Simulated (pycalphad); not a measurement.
CALPHAD calculation (pycalphad, COST 507 light-alloy database (1999)), 1 atm. The data set is of 1999 and partly superseded. Phase fractions are per mole of atoms. Diffusion is slow at the low end, where real alloys seldom reach equilibrium.

Give the equilibrium state of Ti-6.228W (wt.%) at 702 °C.

HCP_A3, fraction 0.977, with 0.56 W wt.%; BCC_A2, fraction 0.023, with 89.1 W wt.%.

BCC_A2 is bcc; HCP_A3 is hcp.
